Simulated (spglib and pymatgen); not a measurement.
Sc$_{2}$GeB$_{2}$Ir$_{5}$ in P4/mbm

Space group P4/mbm (No. 127); a = b = 9.281 Å, c = 3.170 Å, α = β = γ = 90.00°

| atom | site | symmetry | x | y | z |
|---|---|---|---|---|---|
| Sc | 4g | m.2m | 0.1749 | 0.3251 | 0.0000 |
| Ge | 2a | 4/m.. | 0.0000 | 0.0000 | 0.0000 |
| B | 4g | m.2m | 0.3753 | 0.1247 | 0.0000 |
| Ir | 8j | m.. | 0.2153 | 0.0719 | 0.5000 |
| Ir | 2c | m.mm | 0.0000 | 0.5000 | 0.5000 |

**Question.** Describe the stacking of atomic layers parallel to (001) and the surface mesh of an ideal cut.

**Answer.** Surface mesh 9.281 Å × 9.281 Å, angle 90.0°, area 86.14 Å². The stacking repeats (up to a lateral shift) every 3.170 Å. Layers (atoms within 0.1 Å grouped), per mesh:

```
layer  height (Å)       atoms  gap to next (Å)
-----  ----------  ----------  ---------------
1            0.00        Ir10             1.59
2            1.59  B4 Ge2 Sc4             1.59
```

Structure: Materials Project mp-1208986, relaxed with DFT. (spglib and pymatgen; tolerance 0.01 Å.)
